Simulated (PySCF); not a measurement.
Ga(H)2(F)(HOMe) (CH6FGaO), SMILES CO.[F][GaH2] (of its parts, which are bonded in the computed structure), neutral, multiplicity 1.

The structure is a stationary point at TPSSh-D3(BJ)/def2-SVP. The structure was generated by enumeration; whether it is a known compound was not checked.

Two levels are set side by side: PBE/def2-TZVP (PySCF) and B3LYP/def2-TZVP (PySCF). Same geometry, gas phase. Differences are taken from unrounded values.

```json
[
 {"quantity": "orbital gap (eV)", "PBE": "5.61"},
 {"quantity": "highest occupied level (eV)", "PBE": "-6.67"},
 {"quantity": "lowest empty level (eV)", "PBE": "-1.06"},
 {"quantity": "dipole moment (D)", "PBE": "3.95"},
 {"quantity": "mean polarisability (bohr³)", "PBE": "48.7"}
]
```

These are the PBE values. What does B3LYP give? (The exact figures need the calculation; the answer reports its results.)


| quantity | B3LYP | PBE minus B3LYP |
|---|---|---|
| orbital gap (eV) | 7.38 | -1.77 |
| highest occupied level (eV) | -7.88 | 1.21 |
| lowest empty level (eV) | -0.49 | -0.56 |
| dipole moment (D) | 4.01 | -0.06 |
| mean polarisability (bohr³) | 46.7 | 2.0 |

Without exact exchange PBE keeps part of each electron's self-repulsion, which lifts occupied levels and narrows the gap. Loosely held outer electrons make PBE densities more polarisable. Differences between two approximate levels are no errors against the true value.

Rough cost on one machine, each run with all the roots and properties that it gave: B3LYP against PBE within a factor of 2.
